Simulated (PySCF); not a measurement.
GeHF2Br, SMILES [F][GeH]([Br])[F]. Heavy atoms are numbered as in [GeH:1]([F:2])([F:3])[Br:4]. Hydrogens are named by the atom that carries them.

Coordinates come from a B3LYP-D3(BJ)/def2-SVP optimisation. The structure was generated by enumeration, and PubChem lists no compound with its InChIKey, so it may never have been made.

All values below come from HF/pcSseg-1 (PySCF).

GIAO shieldings, no solvent; atoms alike by connectivity are averaged. δ = σ(ref) − σ: ⁷³Ge against GeH4 (σ = 1776.1 ppm); ¹⁹F against CFCl3 (σ = 238.5 ppm); ¹H against TMS (σ = 31.99 ppm), references at their B3LYP-D3(BJ)/def2-TZVP geometries, non-relativistic (without spin–orbit terms, shifts of atoms bonded to Cl or Br come out too high).

Computed chemical shifts:
| nucleus | atoms | count | δ (ppm) |
|---|---|---|---|
| ⁷³Ge | Ge1 (GeH) | 1 | 263.9 |
| ¹⁹F | F2 | 2 | -128.2 |
| ¹H | H on Ge1 | 1 | 6.17 |
